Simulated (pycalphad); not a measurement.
Source of the numbers: pycalphad with the COST 507 light-alloy database (1999); pressure 1 atm. These are 1990s assessments: newer ones move some temperatures and phases. Phase fractions are per mole of atoms.

Give the equilibrium state of Cu-0.16Y (at.%) at 427 °C.


```
T = 700.00 K, P = 101325 Pa, N = 1 mol of atoms
G = -28337 J/mol, H = 10330 J/mol, S = 55.24 J/(mol K)  (SER reference)
chemical potentials (J/mol): Cu -28187, Y -121971
phase             fraction      x(Cu)       x(Y)
FCC_A1              0.9885     1.0000   5.25e-14
CU6Y                0.0115     0.8604     0.1396
```

Give the equilibrium state of Cu-0.16Y (at.%) at 1027 °C.

fcc, fraction 0.957, with <0.01 Y at.%; liquid, fraction 0.043, with 3.7 Y at.%.

Database names, with the compositions (at.%) that they take in these runs: CU6Y: Cu 85-87 Y 13-15. FCC_A1 is fcc.
